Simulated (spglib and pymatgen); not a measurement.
Space group P2₁/c (No. 14); a = 7.636 Å, b = 8.047 Å, c = 14.191 Å, α = 90.00°, β = 122.35°, γ = 90.00°

| atom | site | symmetry | x | y | z |
|---|---|---|---|---|---|
| Cs | 4e | 1 | 0.1221 | 0.4163 | 0.1903 |
| Br | 4e | 1 | 0.2395 | 0.9250 | 0.1213 |
| Br | 4e | 1 | 0.4808 | 0.2791 | 0.0190 |
| F | 4e | 1 | 0.3897 | 0.1142 | 0.2005 |
| F | 4e | 1 | 0.0841 | 0.7331 | 0.0428 |
| F | 4e | 1 | 0.0473 | 0.9752 | 0.1549 |
| F | 4e | 1 | 0.5333 | 0.3852 | 0.4188 |
| F | 4e | 1 | 0.7300 | 0.2219 | 0.1532 |
| F | 4e | 1 | 0.4168 | 0.4181 | 0.0961 |
| F | 4e | 1 | 0.2341 | 0.1551 | 0.3874 |

Problem. Decompose the zone-centre vibrations into irreducible representations and say which are IR or Raman active.

Solution. Point group 2/m, 40 atoms in the primitive cell, 120 modes. Γ = 30Ag + 30Bg + 30Au + 30Bu. Acoustic: Au + 2Bu. IR active: 29Au + 28Bu. Raman active: 30Ag + 30Bg. Silent: none. (Labels as in phonopy's character tables, standard setting.)

Structure: Materials Project mp-1198032, relaxed with DFT. By spglib and pymatgen, symprec 0.01 Å.
